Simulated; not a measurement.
The gradient vanishes at this geometry of [disilene]+ (point group D2h).

```xyz
6

Si    -1.1262    -0.0114    -0.0520
Si     1.1262     0.0112     0.0520
H     -1.8790     1.2666    -0.1076
H     -1.8543    -1.3047    -0.0662
H      1.8792    -1.2665     0.1107
H      1.8541     1.3047     0.0632
```
Charge +1, spin multiplicity 2.

Minimum or saddle, according to PBE/def2-TZVP, unrestricted as run?

Minimum. Modes (cm⁻¹): 342, 345, 363, 494, 499, 579, 818, 902, 2209, 2210, 2256, 2264. At this point <S²> = 0.75.
